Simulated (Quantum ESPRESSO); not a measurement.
Field gradients of K₂LiAsF₆ from PBE PAW (JTH datasets; density from pw.x of a modified build of Quantum ESPRESSO, gradients reconstructed from it by a script), 22.5 Ha, k-mesh 5×5×5 through Γ:

```
K2LiAsF6
1.0
    0.00000     4.17240     4.17240
    4.17240     0.00000     4.17240
    4.17240     4.17240     0.00000
K Li As F
2 1 1 6
Direct
  0.75000   0.75000   0.75000
  0.25000   0.25000   0.25000
  0.50000   0.50000   0.50000
  0.00000   0.00000   0.00000
  0.75645   0.24355   0.24355
  0.24355   0.75645   0.75645
  0.24355   0.75645   0.24355
  0.75645   0.24355   0.75645
  0.24355   0.24355   0.75645
  0.75645   0.75645   0.24355
```
The cell was made here from a computed Materials Project entry: F5 and its equivalents moved by 0.04 Å along (-1.00, 0.00, 0.00), space group kept. The parent is K2LiAsF6 in Fm-3m; whether this form has been observed was not checked. Stability against distortions was not tested.

Vzz is the sum of three terms, each taken along its main axis: the smooth valence density, the ions (nucleus and frozen core) with the augmentation charges of all other spheres, and the all-electron minus smooth density in the atom's own sphere. The split hangs on the datasets.  Cores are frozen. Against all-electron runs on small test molecules, this scheme's |Vzz| missed by −6 to +4 % (−29 % in KF) on F.

```json
[
 {"site": "F (atoms 5, 6, 7, 8, 9, 10)", "smooth valence density": "-0.066", "ions and other spheres": "0.212", "own sphere": "___", "Vzz (a.u.)": "___"}
]
```

Some entries are withheld; supply them.


- F (atoms 5, 6, 7, 8, 9, 10), own sphere: 0.637
- F (atoms 5, 6, 7, 8, 9, 10), Vzz (a.u.): 0.784
